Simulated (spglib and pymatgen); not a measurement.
A powder of Zn₃Rh is hexagonal.

Simulated powder pattern, Fe Kα, λ = 1.93735 Å (kinematic, ideal powder, no thermal factors, no anomalous dispersion; the 18 strongest lines at most, above 1 %, up to 2θ = 90°):

| 2θ (°) | I/Imax (%) |
|---|---|
| 24.11 | 2.7 |
| 35.58 | 4.0 |
| 42.42 | 1.8 |
| 49.38 | 25 |
| 52.96 | 27 |
| 56.52 | 100 |
| 73.15 | 1.3 |
| 75.32 | 14 |

Problem. Index the lines and give the lattice centring and cell parameters.

Solution. Centring P, a = b = 5.355 Å, c = 4.345 Å, α = β = 90.00°, γ = 120.00°. Lines: 24.11° (1 0 -1 0), 35.58° (1 0 -1 1), 42.42° (1 1 -2 0), 49.38° (2 0 -2 0), 52.96° (0002), 56.52° (2 0 -2 1), 73.15° (2 1 -3 1), 75.32° (2 0 -2 2). The structure behind the pattern has space group P6₃/mmc (No. 194); the lines alone need not fix it.

Coordinates from mp-980200 of the Materials Project (computed, not measured). Worked out with spglib and pymatgen to 0.01 Å.
